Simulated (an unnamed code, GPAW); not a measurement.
An unnamed-code input for a self-consistent single point of HgRuO₃ (P1, 5 atoms in the cell) (DFT, PBEsol, plane waves, PAW files made with PBE):

Input for the unnamed code:
```yaml
# HgRuO3
crystal:
  lattice:
    - [3.94433000, 0.00000000, 0.00000000]
    - [0.00000000, 3.94433000, 0.00000000]
    - [0.00000000, 0.00000000, 3.94433000]
  atoms:
    - { symbol: Hg, position_ang: [0.08064577, 0.07630701, 0.09292053] }
    - { symbol: Ru, position_ang: [1.98264903, 1.91198241, 2.00055629] }
    - { symbol: O, position_ang: [1.89706101, 2.03554249, -0.03400012] }
    - { symbol: O, position_ang: [0.03817323, 1.93609410, 1.92489615] }
    - { symbol: O, position_ang: [1.91796202, -0.04342707, 1.93212216] }
kpoints:
  mp_grid: { grid: [5, 5, 5] }
hamiltonian:
  xc: pbesol
  pseudopotentials: { paw: { folder: ./paw }, kind: paw }
scf:
  occupations: { method: fermi_dirac, width: 0.136 }
output:
  forces: true
  eigenvalues: true
  stress: true
```

Task: Write the same calculation as an input for GPAW.

Result: This is the input that was run; spellings and numerical settings could be chosen otherwise.

```python
from ase import Atoms
from ase.units import GPa
from gpaw import GPAW, PW, FermiDirac

atoms = Atoms(['Hg', 'Ru', 'O', 'O', 'O'],
              cell=[[3.944330, 0.000000, 0.000000],
                    [0.000000, 3.944330, 0.000000],
                    [0.000000, 0.000000, 3.944330]],
              positions=[[0.080646, 0.076307, 0.092921],
                         [1.982649, 1.911982, 2.000556],
                         [1.897061, 2.035542, -0.034000],
                         [0.038173, 1.936094, 1.924896],
                         [1.917962, -0.043427, 1.932122]],
              pbc=True)

calc = GPAW(mode=PW(950),
            xc='PBEsol',
            kpts=(5, 5, 5),
            occupations=FermiDirac(0.136),
            nbands=-9,
            convergence={'forces': 0.001},
            symmetry={'symmorphic': False, 'tolerance': 0.0005},
            maxiter=120,
            txt='-')

atoms.calc = calc

energy = atoms.get_potential_energy()
print('Energy (eV):', round(energy, 6))
forces = atoms.get_forces()
print('Forces (eV/Ang):')
print(forces.round(5))
stress = atoms.get_stress()
print('Stress (GPa, Voigt):', (stress / GPa).round(4))
```

Basis settings and potentials, where a program has them, do not carry over. This input uses DFT PBEsol, plane waves, GPAW PAW datasets PBEsol (made by gpaw-setup).

The starting cell comes from a database of computed structures (which also holds hypothetical and non-ambient phases and stackings), without a prior relaxation at this level. Its atoms were displaced at random from the sites of space group no. 221.
